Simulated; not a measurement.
## (GeH2)2 chain with methylene thiolate ends, between Au (111) faces with adatoms

Aim: how well does this molecule conduct, and through which levels?

Calculated with an electronic-structure code; DFT PBE, plane waves, PAW; relaxation of a junction, electrodes held but for their tips, in the first sound run; inputs show where later runs differ.

## 1. The structure

The cell holds 61 atoms: 47 Au, 2 S, 2 C, 2 Ge and 8 H. Its edges and angles: a = 8.825 Å, b = 8.825 Å, c = 24.827 Å, α = 90.0°, β = 90.0°, γ = 60.0°. Electrodes: Au (111) 3x3 face with an adatom; the apex atoms were set 10.753 Å apart; the free molecule is S[CH2][GeH2][GeH2][CH2]S. Regions: lower lead, 28 atoms (28 Au); bridge, 14 atoms (2 S, 2 C, 2 Ge and 8 H); upper lead, 19 atoms (19 Au). The structure is stacked along c, and the current runs across the ab planes.

## 2. Relaxing the junction

The bridge and the electrodes' tips relax, while 45 atoms stay at the lead's spacing, so that the ends still repeat as a lead.

Contents of input.yaml:

```yaml
crystal:
  lattice:
    - [8.8246926292, 0.0, 0.0]
    - [4.4123463146, 7.6424079975, 0.0]
    - [0.0, 0.0, 24.8274712145]
  atoms:
    - { symbol: Au, position: [0.833333333, 0.833333333, 0.0] }
    - { symbol: Au, position: [0.833333333, 0.166666667, 0.0] }
    - { symbol: Au, position: [0.833333333, 0.5, 0.0] }
    - { symbol: Au, position: [0.166666667, 0.833333333, 0.0] }
    - { symbol: Au, position: [0.166666667, 0.166666667, 0.0] }
    - { symbol: Au, position: [0.166666667, 0.5, 0.0] }
    - { symbol: Au, position: [0.5, 0.833333333, 0.0] }
    - { symbol: Au, position: [0.5, 0.166666667, 0.0] }
    - { symbol: Au, position: [0.5, 0.5, 0.0] }
    - { symbol: Au, position: [0.944444444, 0.944444444, 0.096738693] }
    - { symbol: Au, position: [0.944444444, 0.277777778, 0.096738693] }
    - { symbol: Au, position: [0.944444444, 0.611111111, 0.096738693] }
    - { symbol: Au, position: [0.277777778, 0.944444444, 0.096738693] }
    - { symbol: Au, position: [0.277777778, 0.277777778, 0.096738693] }
    - { symbol: Au, position: [0.277777778, 0.611111111, 0.096738693] }
    - { symbol: Au, position: [0.611111111, 0.944444444, 0.096738693] }
    - { symbol: Au, position: [0.611111111, 0.277777778, 0.096738693] }
    - { symbol: Au, position: [0.611111111, 0.611111111, 0.096738693] }
    - { symbol: Au, position: [0.055555556, 0.055555556, 0.193477386] }
    - { symbol: Au, position: [0.055555556, 0.388888889, 0.193477386] }
    - { symbol: Au, position: [0.055555556, 0.722222222, 0.193477386] }
    - { symbol: Au, position: [0.388888889, 0.055555556, 0.193477386] }
    - { symbol: Au, position: [0.388888889, 0.388888889, 0.193477386] }
    - { symbol: Au, position: [0.388888889, 0.722222222, 0.193477386] }
    - { symbol: Au, position: [0.722222222, 0.055555556, 0.193477386] }
    - { symbol: Au, position: [0.722222222, 0.388888889, 0.193477386] }
    - { symbol: Au, position: [0.722222222, 0.722222222, 0.193477386] }
    - { symbol: Au, position: [0.5, 0.5, 0.283444371] }
    - { symbol: S, position: [0.390271912, 0.449442132, 0.362372043] }
    - { symbol: C, position: [0.547563277, 0.471152069, 0.403892986] }
    - { symbol: Ge, position: [0.509777687, 0.438016788, 0.479057051] }
    - { symbol: Ge, position: [0.717333115, 0.467338882, 0.533501829] }
    - { symbol: C, position: [0.679276614, 0.436301276, 0.60885642] }
    - { symbol: S, position: [0.463200766, 0.607728637, 0.629159535] }
    - { symbol: H, position: [0.682287427, 0.370867822, 0.392041209] }
    - { symbol: H, position: [0.530691948, 0.603558564, 0.398544023] }
    - { symbol: H, position: [0.53409326, 0.252908761, 0.486894241] }
    - { symbol: H, position: [0.321986574, 0.57819507, 0.495928275] }
    - { symbol: H, position: [0.694574126, 0.651665107, 0.525206312] }
    - { symbol: H, position: [0.90492837, 0.325944565, 0.516907852] }
    - { symbol: H, position: [0.689566148, 0.306660898, 0.614251104] }
    - { symbol: H, position: [0.77988477, 0.443259879, 0.633829601] }
    - { symbol: Au, position: [0.5, 0.5, 0.716555629] }
    - { symbol: Au, position: [0.277777778, 0.277777778, 0.806522614] }
    - { symbol: Au, position: [0.277777778, 0.611111111, 0.806522614] }
    - { symbol: Au, position: [0.277777778, 0.944444444, 0.806522614] }
    - { symbol: Au, position: [0.611111111, 0.277777778, 0.806522614] }
    - { symbol: Au, position: [0.611111111, 0.611111111, 0.806522614] }
    - { symbol: Au, position: [0.611111111, 0.944444444, 0.806522614] }
    - { symbol: Au, position: [0.944444444, 0.277777778, 0.806522614] }
    - { symbol: Au, position: [0.944444444, 0.611111111, 0.806522614] }
    - { symbol: Au, position: [0.944444444, 0.944444444, 0.806522614] }
    - { symbol: Au, position: [0.388888889, 0.388888889, 0.903261307] }
    - { symbol: Au, position: [0.388888889, 0.722222222, 0.903261307] }
    - { symbol: Au, position: [0.388888889, 0.055555556, 0.903261307] }
    - { symbol: Au, position: [0.722222222, 0.388888889, 0.903261307] }
    - { symbol: Au, position: [0.722222222, 0.722222222, 0.903261307] }
    - { symbol: Au, position: [0.722222222, 0.055555556, 0.903261307] }
    - { symbol: Au, position: [0.055555556, 0.388888889, 0.903261307] }
    - { symbol: Au, position: [0.055555556, 0.722222222, 0.903261307] }
    - { symbol: Au, position: [0.055555556, 0.055555556, 0.903261307] }
kpoints:
  mp_grid: { grid: [2, 2, 1] }
scf:
  occupations: { method: fermi_dirac, width: 0.1 }
hamiltonian:
  xc: pbe
relax:
  constraints:
    - { sites: [0, 1, 2, 3, 4, 5, 6, 7, 8, 9, 10, 11, 12, 13, 14, 15, 16, 17, 18, 19, 20, 21, 22, 23, 24, 25, 26, 43, 44, 45, 46, 47, 48, 49, 50, 51, 52, 53, 54, 55, 56, 57, 58, 59, 60] }
  f_tol: 0.05
  max_steps: 35
```

Command:

```bash
$ dft run input.yaml --threads 16 --pin off --max-ram 61440MiB --backend cuda --events-out ev --progress --plain --runs-dir out --max-vram 78GiB
```

Numbers of over 12 decimals in the logs are rounded to 6 here.

What it wrote:

```text
Engine: dft, aarch64-unknown-linux-gnu
Pseudopotentials: kind: paw
Pseudopotential: Au, paw, valence charge 19, recommended cutoff 420 eV (normal), Au.paw
Pseudopotential: S, paw, valence charge 6, recommended cutoff 420 eV (normal), S.paw
Pseudopotential: C, paw, valence charge 4, recommended cutoff 420 eV (normal), C.paw
Pseudopotential: Ge, paw, valence charge 14, recommended cutoff 420 eV (normal), Ge.paw
Pseudopotential: H, paw, valence charge 1, recommended cutoff 420 eV (normal), H.paw
Functional definition: PBE
  parameter kappa = 0.804
  parameter beta = 0.066725
  exchange = pbe_x(kappa = kappa, mu = beta*pi^2/3)
  correlation = pbe_c(beta = beta)
device memory: the entry about to start is reckoned to put 18.8 GiB on a device that reports 124.6 GiB free (of which the cap on the GPU budget leaves the run 78.0 GiB)
GPU FFT provider: cuFFT
GPU libraries: cuBLAS 13.8.1, cuFFT 12.4.0, cuSOLVER 12.3.2
GPU matrix products: emulated (plane waves: as basis.precision tells), large ones in fixed point in workspaces of 1.00 GiB
Crystal: 61 atoms, lattice volume = 1674.412 Å³
Basis set: ecut = 420 eV, 32681 PW (Γ), exchange–correlation on 120×120×360 points (8 copies of the dense FFT grid, shifted against one another)
Bands: 570, of which v1, the nominal top of the filled ones, is band 475 counted from 1 (474 counted from 0)
Symmetry: 1 space group operations
Space group: P1 (ITA 1), of the structure as read, at distance tolerance 1.2e-4 Å
k-points: 4
Non-local potential: Au, projectors of the file, l = 0: 3, l = 1: 2, l = 2: 2, l = 3: 1
Non-local potential: S, projectors of the file, l = 0: 2, l = 1: 2, l = 2: 2
Non-local potential: C, projectors of the file, l = 0: 2, l = 1: 2, l = 2: 1
Non-local potential: Ge, projectors of the file, l = 0: 2, l = 1: 2, l = 2: 3, l = 3: 1
Non-local potential: H, projectors of the file, l = 0: 2, l = 1: 1
PAW form: soft (Blöchl's): semilocal exchange-correlation on the pseudo side does not see the compensation charge
PAW one-centre angular grid: Au, 590 points (default); XC on 64 Gauss nodes
PAW one-centre angular grid: S, 110 points (default); XC on 64 Gauss nodes
PAW one-centre angular grid: C, 110 points (default); XC on 64 Gauss nodes
PAW one-centre angular grid: Ge, 590 points (default); XC on 64 Gauss nodes
PAW one-centre angular grid: H, 110 points (default); XC on 64 Gauss nodes
Initial density: superposition of atomic densities (neutral atoms: chi_scale 0, normalization atom), corrected by the library's trained network
Initial wavefunctions: pseudopotential atomic-orbital guess
GPU buffer pool allocated for 648000 grid points (all kernels)
GPU transforms: local potential and band sums: pruned to the plane-wave sphere, on 60×60×180
Functional: x = pbe(κ = 0.804, μ = 0.219515), c = pbe(β = 0.066725)
SCF iter   1: F=—  HF=-629032.861228 eV  |F-HF|=—  |Δ(HF+E_count)|=         —  Δρ=4.42e-3  dr2=6.11e0  ethr=1.77e-3  ⟨swp⟩=6.0  Hψ=8506  notcnv=0  defer=98
preconditioner: auto → LDOS  [metal: Δε(μ)=0.024 eV  Ē_g=9.397 eV  σ=0.100 eV  W_gap=0.06  n_scr=450 (ndim 8)  ℏωp=21.7 eV  f_vac=0.383  D(μ)=34.77/eV (n_scr^D=212)  β→1.0]
SCF iter   2: F=—  HF=-629032.562956 eV  |F-HF|=—  |Δ(HF+E_count)|=   2.98e-1  Δρ=3.00e-3  dr2=3.98e-1  ethr=6.44e-4  ⟨swp⟩=2.0  Hψ=2667  notcnv=0  defer=268
SCF iter   3: F=—  HF=-629032.526437 eV  |F-HF|=—  |Δ(HF+E_count)|=   3.65e-2  Δρ=8.39e-4  dr2=1.27e-1  ethr=4.19e-5  ⟨swp⟩=2.0  Hψ=3710  notcnv=0  defer=253
SCF iter   4: F=—  HF=-629032.533818 eV  |F-HF|=—  |Δ(HF+E_count)|=   7.38e-3  Δρ=3.41e-4  dr2=1.17e-2  ethr=1.34e-5  ⟨swp⟩=2.0  Hψ=3115  notcnv=0  defer=253
SCF iter   5: F=—  HF=-629032.537620 eV  |F-HF|=—  |Δ(HF+E_count)|=   3.80e-3  Δρ=1.80e-4  dr2=2.55e-3  ethr=1.24e-6  ⟨swp⟩=2.0  Hψ=3117  notcnv=0  defer=253
SCF iter   6: F=—  HF=-629032.537370 eV  |F-HF|=—  |Δ(HF+E_count)|=   2.50e-4  Δρ=7.13e-5  dr2=2.76e-4  ethr=2.69e-7  ⟨swp⟩=2.0  Hψ=3313  notcnv=0  defer=255
SCF iter   7: F=—  HF=-629032.537334 eV  |F-HF|=—  |Δ(HF+E_count)|=   3.59e-5  Δρ=2.53e-5  dr2=1.01e-4  ethr=2.91e-8  ⟨swp⟩=2.0  Hψ=3124  notcnv=0  defer=255
SCF iter   8: F=-629032.537325 eV  HF=-629032.537329 eV  |F-HF|=3.96e-6  |Δ(HF+E_count)|=   5.35e-6  Δρ=8.24e-6  dr2=4.46e-6  ethr=6.59e-9  ⟨swp⟩=2.8  Hψ=5618  notcnv=0
SCF 1 converged in 8 iterations: F = -629032.537325 eV  dr2 = 4.46e-6
  greatest PAW one-centre occupation: 1.000 electrons in one spin orbital (limit 2), on the Au atom at site 46 (counted from 0), in its partial waves of l = 0
relax step   1: F+E_penalty+E_count = -629032.53732486 eV  Δ(F+E_penalty+E_count) = +0.000e0 eV  max|allowed force component| = 6.488e-1 eV/Å  Δτ_max = 0.0000 Å  (8 SCF iters, dr2 threshold 6.25e-5 eV, accepted)
device memory: the entry about to start is reckoned to put 17.7 GiB (of the 18.8 GiB reckoned in all, the device holds 1.1 GiB already) on a device that reports 123.4 GiB free (of which the cap on the GPU budget leaves the run 76.8 GiB)
GPU FFT provider: cuFFT
GPU libraries: cuBLAS 13.8.1, cuFFT 12.4.0, cuSOLVER 12.3.2
GPU matrix products: emulated (plane waves: as basis.precision tells), large ones in fixed point in workspaces of 1.00 GiB
Initial density: handed on by an earlier stage of this run
Initial wavefunctions: those handed on with the density
GPU buffer pool allocated for 648000 grid points (all kernels)
GPU transforms: local potential and band sums: pruned to the plane-wave sphere, on 60×60×180
iter 1 solved again at ethr=5.82e-5 eV; its pass at ethr=3.10e-3 eV (dr2=5.52e-1 eV) is discarded
SCF iter   1: F=—  HF=-629032.749765 eV  |F-HF|=—  |Δ(HF+E_count)|=         —  Δρ=5.70e-3  dr2=4.24e-1  ethr=5.82e-5  ⟨swp⟩=2.0  Hψ=8290  notcnv=0  defer=268
preconditioner: auto → LDOS  [metal: Δε(μ)=0.138 eV  Ē_g=9.528 eV  σ=0.100 eV  W_gap=0.31  n_scr=450 (ndim 8)  ℏωp=21.7 eV  f_vac=0.385  D(μ)=31.44/eV (n_scr^D=188)  β→1.0]
SCF iter   2: F=—  HF=-629032.726849 eV  |F-HF|=—  |Δ(HF+E_count)|=   2.29e-2  Δρ=2.14e-3  dr2=1.45e-1  ethr=4.47e-5  ⟨swp⟩=3.0  Hψ=3861  notcnv=0  defer=268
SCF iter   3: F=—  HF=-629032.702663 eV  |F-HF|=—  |Δ(HF+E_count)|=   2.42e-2  Δρ=8.11e-4  dr2=2.11e-2  ethr=1.53e-5  ⟨swp⟩=2.5  Hψ=3769  notcnv=0  defer=268
SCF iter   4: F=—  HF=-629032.690370 eV  |F-HF|=—  |Δ(HF+E_count)|=   1.23e-2  Δρ=2.10e-4  dr2=1.35e-3  ethr=2.22e-6  ⟨swp⟩=2.0  Hψ=3591  notcnv=0  defer=268
SCF iter   5: F=—  HF=-629032.690136 eV  |F-HF|=—  |Δ(HF+E_count)|=   2.34e-4  Δρ=5.65e-5  dr2=1.76e-4  ethr=1.43e-7  ⟨swp⟩=2.2  Hψ=3735  notcnv=0  defer=268
[...]
Internal energy: -629031.883777 eV  (E = F + TS)
E sigma→0 (E₀):  -629032.403173 eV
Entropy (-TS):   -1.038793 eV (-17.029 meV/atom)
Fermi energy:    7.910223 eV
--- Per-component energies (eV) ---
  E_band       = -21006.300545
  E_kinetic    = 29104.993949
  E_local      = -1006806.768554  (includes V_loc(G=0)·N_el)
  E_nonlocal   = 4460.465776
  E_hartree    = 491650.770942
  E_xc         = -11194.389745
  E_vxc        = -13401.758813  (∫ρ·V_xc dr)
  E_paw        = -461666.972620  (= ΣΔE_a)
  E_vpaw       = -17664.842132  (= ΣTr[D̂ρ^β])
  E_aug_tail   = 0.055891  (compensation charges beyond the density's cutoff)
  E_ewald      = 325419.960584
  E_smearing   = -1.038793  (= −TS)
  E_closure    = -0.000000  (closes the sum)
  Σ components = -629032.922570   (vs F -629032.922570, Δ=0.00e0)
--- Forces (eV/Å), atoms counted from 1 ---
  atom   1  Au    -0.01259184    -0.00294170    -0.00706489
  atom   2  Au     0.00267075     0.00813808     0.00276139
  atom   3  Au    -0.00268441    -0.00233078     0.00370142
  atom   4  Au    -0.00066484    -0.00880195    -0.00179287
  atom   5  Au     0.00172250     0.00774343     0.00814737
  atom   6  Au     0.00245966     0.00069952    -0.00412435
  atom   7  Au     0.01082768     0.00427472     0.00374256
  atom   8  Au    -0.00601637    -0.00942586    -0.00071613
  atom   9  Au    -0.00234172     0.00149225    -0.00311992
  atom  10  Au    -0.00368667     0.00317019    -0.23691861
  atom  11  Au    -0.05667635     0.01983810    -0.17794196
  atom  12  Au    -0.00242865     0.01967256    -0.23315895
  atom  13  Au    -0.00474685    -0.05796996    -0.18004956
  atom  14  Au     0.06003028     0.02576160    -0.18044558
  atom  15  Au     0.00779231    -0.00218920    -0.30068849
  atom  16  Au     0.00887799    -0.00222705    -0.22421110
  atom  17  Au    -0.00293552     0.00468793    -0.31643957
  atom  18  Au    -0.00745036    -0.00130517    -0.31576903
  atom  19  Au    -0.00324099     0.00839379     0.07084261
  atom  20  Au     0.00881510    -0.00128360     0.10220961
  atom  21  Au    -0.09785344     0.05054620     0.12798189
  atom  22  Au     0.00439677     0.01825729     0.08930562
  atom  23  Au    -0.28666416    -0.17870773     0.07997364
  atom  24  Au     0.04502194     0.29937070     0.16010997
  atom  25  Au    -0.00211856    -0.12505276     0.10565648
  atom  26  Au     0.22938772    -0.11367947     0.16296822
  atom  27  Au     0.07303138     0.04093396     0.15166831
  atom  28  Au    -0.00943254    -0.00459978    -0.00311004
  atom  29  S      0.02101495     0.00316922    -0.02200870
  atom  30  C     -0.00781721     0.00472846    -0.01253245
  atom  31  Ge    -0.00000286     0.00498360     0.01904624
  atom  32  Ge     0.00797142    -0.01347532     0.00331525
  atom  33  C      0.00135727     0.00145068    -0.00867227
  atom  34  S      0.00451754     0.00523909    -0.00626346
  atom  35  H     -0.00136172     0.00320808     0.00517559
  atom  36  H     -0.00028988    -0.00696946     0.00231844
  atom  37  H      0.00538147     0.00004079     0.00124917
  atom  38  H      0.00196503    -0.00578535    -0.00185644
  atom  39  H     -0.00806113     0.00266264    -0.00416867
  atom  40  H     -0.01092379     0.01696324     0.00468057
[...]
atom  50  Au     0.10144915    -0.06140202    -0.13281490
  atom  51  Au     0.00558751     0.00103922    -0.09689280
  atom  52  Au     0.00344524    -0.00531096    -0.08966014
  atom  53  Au     0.00114707     0.00167233     0.32077393
  atom  54  Au    -0.00383345    -0.00445459     0.31448992
  atom  55  Au    -0.00253962     0.00540792     0.22367620
  atom  56  Au    -0.00532968    -0.00271468     0.30399991
  atom  57  Au    -0.05922551    -0.02795142     0.16637685
  atom  58  Au     0.00162186     0.06138109     0.17891095
  atom  59  Au     0.00528371    -0.01596203     0.23266915
  atom  60  Au     0.05087395    -0.02290856     0.19535788
  atom  61  Au     0.00484912     0.00107829     0.23821501
  max |Σ_I F_I| component: 1.08e-4 eV/Å
--- Relaxed structure (13 steps of the walk, 13 accepted, 0 SCFs on fresh bases) ---
  F+E_penalty+E_count = -629032.92256982 eV   max|allowed force component| = 2.201e-2 eV/Å
  atoms:
    - { symbol: Au, position: [0.833333, 0.833333, 0.0] }
    - { symbol: Au, position: [0.833333333, 0.166667, 0.0] }
    - { symbol: Au, position: [0.833333, 0.5, 0.0] }
    - { symbol: Au, position: [0.166666667, 0.833333, 0.0] }
    - { symbol: Au, position: [0.166667, 0.166667, 0.0] }
    - { symbol: Au, position: [0.166667, 0.5, 0.0] }
    - { symbol: Au, position: [0.5, 0.833333, 0.0] }
    - { symbol: Au, position: [0.5, 0.166667, 0.0] }
    - { symbol: Au, position: [0.500000, 0.5, 0.0] }
    - { symbol: Au, position: [0.944444, 0.944444, 0.096739] }
    - { symbol: Au, position: [0.944444, 0.277778, 0.096739] }
    - { symbol: Au, position: [0.944444, 0.611111, 0.096739] }
    - { symbol: Au, position: [0.277778, 0.944444, 0.096739] }
    - { symbol: Au, position: [0.277778, 0.277778, 0.096739] }
    - { symbol: Au, position: [0.277777778, 0.611111, 0.096739] }
    - { symbol: Au, position: [0.611111, 0.944444, 0.096739] }
    - { symbol: Au, position: [0.611111, 0.277778, 0.096739] }
    - { symbol: Au, position: [0.611111111, 0.611111, 0.096739] }
    - { symbol: Au, position: [0.055556, 0.055555556, 0.193477] }
    - { symbol: Au, position: [0.055556, 0.388889, 0.193477] }
    - { symbol: Au, position: [0.055556, 0.722222, 0.193477] }
    - { symbol: Au, position: [0.388889, 0.055555556, 0.193477] }
    - { symbol: Au, position: [0.388888889, 0.388889, 0.193477] }
    - { symbol: Au, position: [0.388889, 0.722222, 0.193477] }
    - { symbol: Au, position: [0.722222222, 0.055555556, 0.193477] }
    - { symbol: Au, position: [0.722222, 0.388889, 0.193477] }
    - { symbol: Au, position: [0.722222, 0.722222, 0.193477] }
    - { symbol: Au, position: [0.498673, 0.504775, 0.280913] }
    - { symbol: S, position: [0.467489, 0.455378, 0.368979] }
    - { symbol: C, position: [0.638908, 0.465917, 0.406101] }
    - { symbol: Ge, position: [0.601478, 0.429754, 0.483058] }
    - { symbol: Ge, position: [0.810256, 0.456462, 0.540798] }
    - { symbol: C, position: [0.771254, 0.410957, 0.616873] }
    - { symbol: S, position: [0.537249, 0.514754, 0.628692] }
    - { symbol: H, position: [0.768879, 0.362678, 0.393269] }
    - { symbol: H, position: [0.629506, 0.593952, 0.401651] }
    - { symbol: H, position: [0.621799, 0.246435, 0.488371] }
    - { symbol: H, position: [0.412209, 0.568354, 0.497394] }
    - { symbol: H, position: [0.784998, 0.642215, 0.537246] }
    - { symbol: H, position: [1.001332, 0.322777, 0.525386] }
    - { symbol: H, position: [0.834515, 0.269081, 0.622845] }
    - { symbol: H, position: [0.832200, 0.464564, 0.643455] }
    - { symbol: Au, position: [0.508409, 0.496479, 0.719078] }
    - { symbol: Au, position: [0.277778, 0.277778, 0.806522614] }
    - { symbol: Au, position: [0.277777778, 0.611111, 0.806522614] }
    - { symbol: Au, position: [0.277778, 0.944444, 0.806522614] }
    - { symbol: Au, position: [0.611111, 0.277778, 0.806522614] }
    - { symbol: Au, position: [0.611111111, 0.611111, 0.806522614] }
    - { symbol: Au, position: [0.611111, 0.944444, 0.806522614] }
    - { symbol: Au, position: [0.944444, 0.277778, 0.806522614] }
    - { symbol: Au, position: [0.944444, 0.611111, 0.806522614] }
    - { symbol: Au, position: [0.944444, 0.944444, 0.806522614] }
    - { symbol: Au, position: [0.388888889, 0.388889, 0.903261307] }
    - { symbol: Au, position: [0.388889, 0.722222, 0.903261307] }
    - { symbol: Au, position: [0.388889, 0.055555556, 0.903261307] }
    - { symbol: Au, position: [0.722222, 0.388889, 0.903261307] }
    - { symbol: Au, position: [0.722222, 0.722222, 0.903261307] }
    - { symbol: Au, position: [0.722222222, 0.055555556, 0.903261307] }
    - { symbol: Au, position: [0.055556, 0.388889, 0.903261307] }
    - { symbol: Au, position: [0.055556, 0.722222, 0.903261307] }
    - { symbol: Au, position: [0.055556, 0.055555556, 0.903261307] }
[key lines of the parts left out:]
SCF converged after 4 iterations
Free energy (F): -629032.922570 eV
```

Run time: 18 s. Hardware: 1 × NVIDIA GB200 with 16 threads of Arm Neoverse V2, shared host; peak memory 1.8 GiB.

This run has no spin polarisation although its electron count is odd.

The steps of the relaxation:

| step | energy less that of the first step (eV) | largest force component (eV/Å) |
| --- | --- | --- |
| 1 | 0.0000 | 0.6488 |
| 2 | -0.1528 | 1.0943 |
| 3 | -0.2624 | 0.2821 |
| 4 | -0.2891 | 0.1499 |
| 5 | -0.3317 | 0.1352 |
| 6 | -0.3518 | 0.1353 |
| 7 | -0.3651 | 0.1643 |
| 8 | -0.3734 | 0.1589 |
| 9 | -0.3803 | 0.1293 |
| 10 | -0.3826 | 0.0741 |
| 11 | -0.3832 | 0.1139 |
| 12 | -0.3852 | 0.0220 |
| 13 | -0.3852 | 0.0220 |

The atoms that moved most (Å):

| atom | dx | dy | dz | length |
| --- | --- | --- | --- | --- |
| H41 | 1.113 | -0.287 | 0.213 | 1.169 |
| H40 | 0.837 | -0.024 | 0.210 | 0.863 |
| H36 | 0.830 | -0.073 | 0.077 | 0.836 |
| H39 | 0.756 | -0.072 | 0.299 | 0.816 |
| Ge32 | 0.772 | -0.083 | 0.181 | 0.797 |
| C30 | 0.783 | -0.040 | 0.055 | 0.786 |
| Ge31 | 0.773 | -0.063 | 0.099 | 0.782 |
| H38 | 0.753 | -0.075 | 0.036 | 0.757 |

This step gave:

* energy at zero smearing: -629032.4032 eV

The largest force component on a free atom ends at 0.022 eV/Å, under the limit of 0.05. The apex atoms end 10.88 Å apart, and their nearest bridge atoms lie at 2.27 Å (Au–S) and 2.27 Å (Au–S).

(Continued in part 2 of 3.)

[Logs are printed without paths, hosts, clocks, repeated set-up lines and the standing remarks that a program may print on its own settings, such as how far it seeks lower states.]

[Hosts, paths, dates, database ids (printed as entryN), source tags and the programs' standing remarks are cut or masked in the printed files.]
